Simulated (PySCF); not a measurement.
Gas-phase reaction: 3 SnH₂F₂ + 2 Cl ⇌ 2 SnH₃Cl + 2 F₂ + SnF₂

Energies from PySCF (xtb for GFN2), thermal terms from the rigid-rotor harmonic-oscillator model, ideal gas at 1 bar. † marks an energy on the PBE0/def2-TZVP geometry and frequencies; other levels use their own. MP2 freezes the core. Open shells (unrestricted): Cl (multiplicity 2); the rest are closed-shell singlets. GFN2 has no spin-polarisation term. Spin-orbit splitting is ignored; it lowers the true energy and changes the entropy of Cl. B3LYP is the form with VWN-RPA correlation. Sn: scalar-relativistic def2 core potential, no spin-orbit coupling. SnH₂F₂, SnH₃Cl: computed as isolated molecules; such fragments, hydroxides, amides, oligomers or adducts are transient or little studied in the gas. MP2 isn't extrapolated to the basis-set limit.

```tsv
level	ΔH°(298 K), kJ
B3LYP/def2-TZVP†	…
GFN2-xTB	200
M06-2X/def2-TZVP†	706
MP2/def2-TZVPP†	…
PBE/def2-SVP	…
PBE0/def2-QZVP†	…
PBE0/def2-SVP†	564
PBE0/def2-TZVP	616
r2SCAN/def2-TZVP†	629
ωB97M-V/def2-TZVP†	626
ωB97X-V/def2-TZVP†	642
```

### Question
Fill in the missing entries.

### Answer

- B3LYP/def2-TZVP†, ΔH°(298 K), kJ: 627
- MP2/def2-TZVPP†, ΔH°(298 K), kJ: 675
- PBE/def2-SVP, ΔH°(298 K), kJ: 498
- PBE0/def2-QZVP†, ΔH°(298 K), kJ: 633
